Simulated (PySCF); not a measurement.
Computed shifts of a molecule GeH₈N₂Si, PBE0/pcSseg-1 (PySCF), GIAO, gas phase, equivalent atoms averaged, in ppm (number of nuclei): ²⁹Si: -32.9 (1). ¹⁵N: 26.9 (1), 17.1 (1). ¹H: 5.10 (2), 5.09 (3), 0.88 (1), 0.70 (1), -0.11 (1). References: ²⁹Si against TMS (σ = 352.7 ppm); ¹⁵N against NH3 (σ = 267.4 ppm); ⁷³Ge against GeH4 (σ = 1658.3 ppm); ¹H against TMS (σ = 31.56 ppm), references at their B3LYP-D3(BJ)/def2-TZVP geometries, non-relativistic. Geometry: B3LYP-D3(BJ)/def2-SVP. One conformer was computed; it need not be the lowest.

### Question
Which molecule gave these data?
A) N[SiH2][GeH2][NH2]
B) [NH2][GeH]([NH2])[SiH3]
C) N[SiH2][NH][GeH3]
D) N[SiH](N)[GeH3]

### Answer
C, N[SiH2][NH][GeH3]
